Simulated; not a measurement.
Input (B97M-V/def2-TZVPD):

Input for the program:
```yaml
crystal:
  periodic: [false, false, false]
  atoms:
    - {symbol: C, position_ang: [-3.24858299, 0.59461291, -0.77873897]}
    - {symbol: C, position_ang: [-2.38536360, 0.99993777, 0.42770045]}
    - {symbol: C, position_ang: [-1.65768420, -0.14008264, 1.05030952]}
    - {symbol: C, position_ang: [-0.17386300, -0.23905356, 1.05134381]}
    - {symbol: C, position_ang: [0.37787491, -0.71075056, -0.31075964]}
    - {symbol: S, position_ang: [2.18925234, -0.86332128, -0.39181332]}
    - {symbol: C, position_ang: [2.66794839, 0.88475887, -0.36041043]}
    - {symbol: H, position_ang: [-3.78694209, 1.45497719, -1.18215403]}
    - {symbol: H, position_ang: [-2.63403104, 0.17171476, -1.57541823]}
    - {symbol: H, position_ang: [-3.98470176, -0.15906745, -0.49223121]}
    - {symbol: H, position_ang: [-1.67044787, 1.77013738, 0.12205152]}
    - {symbol: H, position_ang: [-3.04262015, 1.47411480, 1.16971401]}
    - {symbol: H, position_ang: [-2.23895654, -0.99233762, 1.38613887]}
    - {symbol: H, position_ang: [0.26283683, 0.73854457, 1.28055702]}
    - {symbol: H, position_ang: [0.17473122, -0.93342674, 1.81816800]}
    - {symbol: H, position_ang: [0.04746697, -0.04535983, -1.11101880]}
    - {symbol: H, position_ang: [-0.00155993, -1.70741867, -0.53971208]}
    - {symbol: H, position_ang: [3.74844097, 0.91761938, -0.49280353]}
    - {symbol: H, position_ang: [2.41885442, 1.35770476, 0.58856867]}
    - {symbol: H, position_ang: [2.19691421, 1.42940147, -1.17951536]}
basis:
  gaussian:
    orbitals: def2-TZVPD
hamiltonian:
  xc: {name: B97M-V}
magnetization: {spin_polarized: true, initial_magnetization: 1}
output: {forces: true}
```

Output:

```
Functional definition: B97M-V
integrals: 0.57 GiB planned
2000 factors; their error is unknown
0.62 GiB of the device are held for the grids
2.94 GiB of device memory are held for the factors and their scratch space
mean field: 4.89 GiB planned
mean field evaluation 1: about -17236.9473 eV, gradient 7.3e1 eV
mean field evaluation 2: about -16801.7858 eV, gradient 2.1e2 eV
mean field evaluation 4: about -17248.1689 eV, gradient 4.9e1 eV
mean field evaluation 8: about -17268.4161 eV, gradient 1.3e0 eV
mean field evaluation 16: about -17268.3515 eV, gradient 5.5e-2 eV
mean field -17268.35155059 eV, -634.6002145750 hartree, gradient 7.4e-5 eV, S^2 0.755320; 0 other end points of the search recorded, 0 dependent functions left out
the calculation of the forces begins
reference -17268.35165785 eV, -634.6002185169 hartree; 33, 32 occupied and 352, 353 virtual orbitals, 2000 factors
Total energy: -17268.35165785 eV, -634.6002185169 hartree
Atom 0 at    -3.248583     0.594613    -0.778739 Å, force     0.081341     0.044012     0.138149 eV/Å
Atom 1 at    -2.385364     0.999938     0.427700 Å, force    -0.014228    -0.164953    -0.059923 eV/Å
Atom 2 at    -1.657684    -0.140083     1.050310 Å, force     0.066822     0.076917    -0.125016 eV/Å
Atom 3 at    -0.173863    -0.239054     1.051344 Å, force    -0.092241    -0.049574    -0.106171 eV/Å
Atom 4 at     0.377875    -0.710751    -0.310760 Å, force     0.121060     0.019712     0.133569 eV/Å
Atom 5 at     2.189252    -0.863321    -0.391813 Å, force    -0.192626     0.309641     0.030810 eV/Å
Atom 6 at     2.667948     0.884759    -0.360410 Å, force    -0.058062    -0.184366    -0.002378 eV/Å
Atom 7 at    -3.786942     1.454977    -1.182154 Å, force     0.063813    -0.116197     0.047477 eV/Å
Atom 8 at    -2.634031     0.171715    -1.575418 Å, force    -0.071372     0.044418     0.093881 eV/Å
Atom 9 at    -3.984702    -0.159067    -0.492231 Å, force     0.096687     0.093113    -0.038616 eV/Å
Atom 10 at    -1.670448     1.770137     0.122052 Å, force    -0.052355    -0.068917     0.036339 eV/Å
Atom 11 at    -3.042620     1.474115     1.169714 Å, force     0.065359    -0.037216    -0.081949 eV/Å
Atom 12 at    -2.238957    -0.992338     1.386139 Å, force     0.053013     0.086607    -0.032792 eV/Å
Atom 13 at     0.262837     0.738545     1.280557 Å, force    -0.024636    -0.065659    -0.023524 eV/Å
Atom 14 at     0.174731    -0.933427     1.818168 Å, force    -0.024224     0.071658    -0.077096 eV/Å
Atom 15 at     0.047467    -0.045360    -1.111019 Å, force     0.014433    -0.035922     0.046617 eV/Å
Atom 16 at    -0.001560    -1.707419    -0.539712 Å, force     0.031364     0.098661     0.017340 eV/Å
Atom 17 at     3.748441     0.917619    -0.492804 Å, force    -0.152009     0.000563     0.020414 eV/Å
Atom 18 at     2.418854     1.357705     0.588569 Å, force     0.033704    -0.054220    -0.107562 eV/Å
Atom 19 at     2.196914     1.429401    -1.179515 Å, force     0.054156    -0.068277     0.090432 eV/Å
Dipole moment:    -0.214750     0.292583     0.009285 e Å
```

It need not be the lowest isomer of its formula.
